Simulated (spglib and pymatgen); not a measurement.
# Sm₃InS₆ in Pnnm

Space group Pnnm (No. 58); a = 13.710 Å, b = 16.651 Å, c = 3.921 Å, α = 90.00°, β = 90.00°, γ = 90.00°

```tsv
atom	site	symmetry	x	y	z
Sm	4g	..m	0.1887	0.1459	0.0000
Sm	4g	..m	0.7482	0.1062	0.0000
Sm	4g	..m	0.0404	0.7230	0.0000
In	2d	..2/m	0.5000	0.0000	0.0000
In	2b	..2/m	0.0000	0.0000	0.5000
S	4g	..m	0.0211	0.8966	0.0000
S	4g	..m	0.1896	0.0199	0.5000
S	4g	..m	0.3878	0.1148	0.0000
S	4g	..m	0.1112	0.2469	0.5000
S	4g	..m	0.0945	0.4160	0.0000
S	4g	..m	0.3178	0.2863	0.0000
```

Q: Decompose the zone-centre vibrations into irreducible representations and say which are IR or Raman active.

A: Point group mmm, 40 atoms in the primitive cell, 120 modes. Γ = 18Ag + 18B1g + 9B2g + 9B3g + 11Au + 11B1u + 22B2u + 22B3u. Acoustic: B1u + B2u + B3u. IR active: 10B1u + 21B2u + 21B3u. Raman active: 18Ag + 18B1g + 9B2g + 9B3g. Silent: 11Au. (Labels as in phonopy's character tables, standard setting.)

Q: Can this crystal be polar, piezoelectric or chiral, and how many independent tensor components has it?

A: 
| Quantity | Value |
|---|---|
| Point group | mmm |
| Centre of inversion | yes |
| Chiral (Sohncke) group | no |
| Spontaneous polarisation | forbidden |
| Dielectric tensor | 3 independent; non-zero ε11, ε22, ε33 |
| Piezoelectric tensor | all zero |
| Elastic tensor | 9 independent; non-zero C11, C12, C13, C22, C23, C33, C44, C55, C66 |

(Cartesian frame: a along x, b in the xy plane; Voigt indices.)

Coordinates from mp-21604 of the Materials Project (computed, not measured). Analysis: spglib and pymatgen, 0.01 Å.
